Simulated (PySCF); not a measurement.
dichlorodifluoromethane cation (CCl₂F₂), SMILES FC(F)(Cl)Cl (connectivity only; charge and spin as stated), charge +1, multiplicity 2. Atoms are numbered in the order given.

```xyz
5

F      0.0000     1.0731     1.2319
C      0.0000     0.0000     0.5274
F      0.0000    -1.0731     1.2319
Cl    -1.3163     0.0000    -0.7453
Cl     1.3163     0.0000    -0.7453
```
Charge +1, spin multiplicity 2.

The structure is a stationary point at B3LYP-D3(BJ)/def2-SVP. The multiplicity is an assumed one; other spin states were not compared.

Calculation: PBE/pcH-1 (PySCF).

Unrestricted Kohn–Sham, ⟨S²⟩ = 0.752. Hyperfine tensors hold the contact and dipolar terms, without spin-orbit corrections.

Computed hyperfine couplings:
| nucleus | A(iso) (MHz) | A(iso) (G) | dipolar principal values (MHz) |
|---|---|---|---|
| 19F no. 1 | -12.2 | -4.3 | -4.4, -1.1, 5.5 |
| 13C no. 2 | -16.4 | -5.8 | -1.6, 0.6, 1.1 |
| 19F no. 3 | -12.2 | -4.3 | -4.4, -1.1, 5.5 |
| 35Cl no. 4 | 10.8 | 3.9 | -97.6, -94.5, 192.0 |
| 35Cl no. 5 | 10.8 | 3.9 | -97.6, -94.5, 192.0 |

And the g tensor (effective nuclear charges for spin-orbit coupling, GIAO)? (An estimate is asked for; the answer gives what the named calculation found.)

principal values 2.0047, 2.0605, 2.0625; isotropic 2.0425.
